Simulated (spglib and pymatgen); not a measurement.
```cif
data_Bi4Fe4Mn4O20
_chemical_formula_sum 'Mn4 Fe4 Bi4 O20'
_space_group_name_H-M_alt 'Pbam'
_space_group_IT_number 55
_space_group_name_Hall '-P 2 2ab'
_cell_length_a 7.59124
_cell_length_b 8.66832
_cell_length_c 5.97601
_cell_angle_alpha 90.000
_cell_angle_beta 90.000
_cell_angle_gamma 90.000
loop_
_atom_site_label
_atom_site_type_symbol
_atom_site_symmetry_multiplicity
_atom_site_Wyckoff_symbol
_atom_site_fract_x
_atom_site_fract_y
_atom_site_fract_z
_atom_site_occupancy
Mn1 Mn 4 h 0.39622 0.35468 0.50000 1
Fe1 Fe 4 f 0.00000 0.50000 0.25648 1
Bi1 Bi 4 g 0.16115 0.17000 0.00000 1
O1 O 4 h 0.15638 0.41934 0.50000 1
O2 O 4 g 0.16253 0.44392 0.00000 1
O3 O 8 i 0.38248 0.20762 0.25564 1
O4 O 4 e 0.00000 0.00000 0.28996 1
```

Question: With the formal charges Mn +4, Fe +3, Bi +3, O -2, give the electrostatic site potentials and the Ewald energy per formula unit.

Answer: Ewald energy -303.79 eV per MnFeBiO5 (-29312 kJ/mol). Potentials: Mn (4h) -42.66 V, Fe (4f) -36.23 V, Bi (4g) -30.05 V, O (4h) 24.73 V, O (4g) 21.30 V, O (8i) 23.57 V, O (4e) 25.88 V (zero of potential: the cell average). This is the point-charge term alone, without repulsion, polarisation or covalency.

The structure is the DFT-relaxed one (GGA, GGA+U or r2SCAN) of Materials Project entry mp-616515. Worked out with spglib and pymatgen to 0.01 Å.
